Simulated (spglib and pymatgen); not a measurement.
**Ce(SiIr)2: a form to analyse**

This cell was written in a non-standard basis with a shifted origin.

```
CELL_PARAMETERS angstrom
      1.22201   -10.68972    -1.56729
     -0.30775   -14.17868    -5.95407
      1.75975    -4.97074    -2.43965
ATOMIC_POSITIONS crystal
  Ce 0.81177 0.32185 0.07561
  Ir 0.31177 0.07185 0.32561
  Ir 0.31177 0.57185 0.82561
  Si 0.81177 0.94498 0.45248
  Si 0.81177 0.69872 0.69874
```

Question: Reduce this cell to its standard setting and name the space group.

Answer: Tetragonal, point group 4/mmm, Pearson symbol tI10; the primitive cell holds 5 atoms. Sites, in one of the equivalent choices of origin:

Space group I4/mmm (No. 139); a = b = 4.0997 Å, c = 10.0703 Å, α = β = γ = 90.00°

```
atom  site  symmetry       x       y       z
----  ----  --------  ------  ------  ------
Ce      2a     4/mmm  0.0000  0.0000  0.0000
Si      4e       4mm  0.0000  0.0000  0.3769
Ir      4d      -4m2  0.0000  0.5000  0.2500
```

The structure is the DFT-relaxed one (GGA, GGA+U or r2SCAN) of Materials Project entry mp-4433. Analysis: spglib and pymatgen, 0.01 Å.
